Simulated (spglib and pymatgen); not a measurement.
Space group Fm-3m (No. 225); a = b = c = 5.360 Å, α = β = γ = 90.00°

```csv
atom,site,symmetry,x,y,z
Pm,4a,m-3m,0.0000,0.0000,0.0000
H,8c,-43m,0.2500,0.2500,0.2500
H,4b,m-3m,0.5000,0.5000,0.5000
```

The cell is strained by -3 % along [100]; perpendicular directions and fractional coordinates are kept.

**Question.** Give the symmetry of the changed crystal and its independent sites.

**Answer.** Tetragonal, point group 4/mmm (order 16, from 48), Pearson symbol tI8. Geometry alone; nothing is said of energy. Sites in one of the equivalent settings:

Space group I4/mmm (No. 139); a = 3.790 Å, b = 3.790 Å, c = 5.199 Å, α = 90.00°, β = 90.00°, γ = 90.00°

```
atom  site  symmetry       x       y       z
----  ----  --------  ------  ------  ------
Pm      2a     4/mmm  0.0000  0.0000  0.0000
H       4d      -4m2  0.0000  0.5000  0.2500
H       2b     4/mmm  0.0000  0.0000  0.5000
```

Coordinates from mp-862910 of the Materials Project (computed, not measured). Analysis: spglib and pymatgen, 0.01 Å.
